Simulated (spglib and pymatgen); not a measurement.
## Na2NiO2 in Cmc2₁

Space group Cmc2₁ (No. 36); a = 2.865 Å, b = 10.216 Å, c = 8.301 Å, α = β = γ = 90.00°

```
atom  site  symmetry       x       y       z
----  ----  --------  ------  ------  ------
Na      4a       m..  0.0000  0.3953  0.1524
Na      4a       m..  0.0000  0.1486  0.3308
Ni      4a       m..  0.0000  0.1220  0.9984
O       4a       m..  0.0000  0.7223  0.0935
O       4a       m..  0.0000  0.4802  0.4102
```

Question: List all atoms of the conventional cell.

Answer: 20 atoms, in fractional coordinates:

| atom | x | y | z |
|---|---|---|---|
| Na | 0.0000 | 0.3953 | 0.1524 |
| Na | 0.0000 | 0.6047 | 0.6524 |
| Na | 0.5000 | 0.1047 | 0.6524 |
| Na | 0.5000 | 0.8953 | 0.1524 |
| Na | 0.0000 | 0.1486 | 0.3308 |
| Na | 0.0000 | 0.8514 | 0.8308 |
| Na | 0.5000 | 0.3514 | 0.8308 |
| Na | 0.5000 | 0.6486 | 0.3308 |
| Ni | 0.0000 | 0.1220 | 0.9984 |
| Ni | 0.0000 | 0.8780 | 0.4984 |
| Ni | 0.5000 | 0.3780 | 0.4984 |
| Ni | 0.5000 | 0.6220 | 0.9984 |
| O | 0.0000 | 0.2777 | 0.5935 |
| O | 0.0000 | 0.7223 | 0.0935 |
| O | 0.5000 | 0.2223 | 0.0935 |
| O | 0.5000 | 0.7777 | 0.5935 |
| O | 0.0000 | 0.4802 | 0.4102 |
| O | 0.0000 | 0.5198 | 0.9102 |
| O | 0.5000 | 0.0198 | 0.9102 |
| O | 0.5000 | 0.9802 | 0.4102 |

Coordinates from mp-18765 of the Materials Project (computed, not measured). Worked out with spglib and pymatgen to 0.01 Å.
